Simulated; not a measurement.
This concerns the energy of one form of TiNi over another. The value is E(A) − E(B), in meV per atom.

A: TiNi (P2₁/m), 4 atoms in the cell; this is a cell from a database of computed structures that this text hasn't matched to a measured one; spin state with PBE: no moments, k-point mesh 18×12×10 on the run's own vectors.
```
CELL_PARAMETERS angstrom
      2.93660     0.00000     0.00158
      0.00000     4.02209     0.00000
     -1.28477     0.00000     4.69113
ATOMIC_POSITIONS crystal
  Ti 0.63217 0.75000 0.78633
  Ti 0.36783 0.25000 0.21367
  Ni 0.92385 0.75000 0.33039
  Ni 0.07615 0.25000 0.66961
```

B: TiNi (CsCl type, Pm-3m), 2 atoms in the cell; spin state with PBE: no moments, k-point mesh 16×16×16 on the run's own vectors.
```yaml
crystal:
  lattice:
    - [3.01231, 0.00000, 0.00000]
    - [0.00000, 3.01231, 0.00000]
    - [0.00000, 0.00000, 3.01231]
  atoms:
    - { symbol: Ti, position: [0.50000, 0.50000, 0.50000] }
    - { symbol: Ni, position: [0.00000, 0.00000, 0.00000] }
```

All numbers come from an electronic-structure code, plane waves with PAW, the program's default PAW set, cutoff 420 eV. The structures are at rest with PBE. Neutral cells; Fermi-Dirac smearing of at most 0.10 eV in the solids, energies taken to zero width. A dispersion term (D3(BJ), or D4 for r2SCAN) was computed beside these levels and is taken off wherever the name lacks it. Nuclei at rest; no vibrational terms. No phonons were computed, so the higher form may be unstable once its symmetry is let go.

### Question
What value does PBE give?

### Answer
-46 meV/atom for A less B, so TiNi (P2₁/m) (A) lies lower.
